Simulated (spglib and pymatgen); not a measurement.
```cif
data_Au4Ce8O4P8
_chemical_formula_sum 'Ce8 P8 Au4 O4'
_space_group_name_H-M_alt 'C2/m'
_space_group_IT_number 12
_space_group_name_Hall '-C 2y'
_cell_length_a 15.10850
_cell_length_b 4.18259
_cell_length_c 9.89160
_cell_angle_alpha 90.000
_cell_angle_beta 130.719
_cell_angle_gamma 90.000
loop_
_space_group_symop_operation_xyz
  'x, y, z'
  '-x, -y, -z'
  '-x, y, -z'
  'x, -y, z'
  'x+1/2, y+1/2, z'
  '-x+1/2, -y+1/2, -z'
  '-x+1/2, y+1/2, -z'
  'x+1/2, -y+1/2, z'
loop_
_atom_site_label
_atom_site_type_symbol
_atom_site_symmetry_multiplicity
_atom_site_Wyckoff_symbol
_atom_site_fract_x
_atom_site_fract_y
_atom_site_fract_z
_atom_site_occupancy
Ce1 Ce 4 i 0.13040 0.00000 0.31141 1
Ce2 Ce 4 i 0.17135 0.00000 0.73023 1
P1 P 4 i 0.45003 0.00000 0.54579 1
P2 P 4 i 0.14954 0.00000 0.03523 1
Au1 Au 4 i 0.41288 0.00000 0.12507 1
O1 O 4 i 0.27487 0.00000 0.62689 1
```

Question: Do the factor-group analysis of the Γ-point phonons.

Answer: Point group 2/m, 12 atoms in the primitive cell, 36 modes. Γ = 12Ag + 6Bg + 6Au + 12Bu. Acoustic: Au + 2Bu. IR active: 5Au + 10Bu. Raman active: 12Ag + 6Bg. Silent: none. (Labels as in phonopy's character tables, standard setting.)

Question: State what symmetry allows for the dielectric, piezoelectric and elastic tensors.

Answer: 
- Point group = 2/m
- Centre of inversion = yes
- Chiral (Sohncke) group = no
- Spontaneous polarisation = forbidden
- Dielectric tensor = 4 independent; non-zero ε11, ε22, ε33, ε13
- Piezoelectric tensor = all zero
- Elastic tensor = 13 independent; non-zero C11, C12, C13, C15, C22, C23, C25, C33, C35, C44, C46, C55, C66

(Cartesian frame: b along y, a along x; Voigt indices.)

Structure: Materials Project mp-1103201, relaxed with DFT. Analysis: spglib and pymatgen, 0.01 Å.
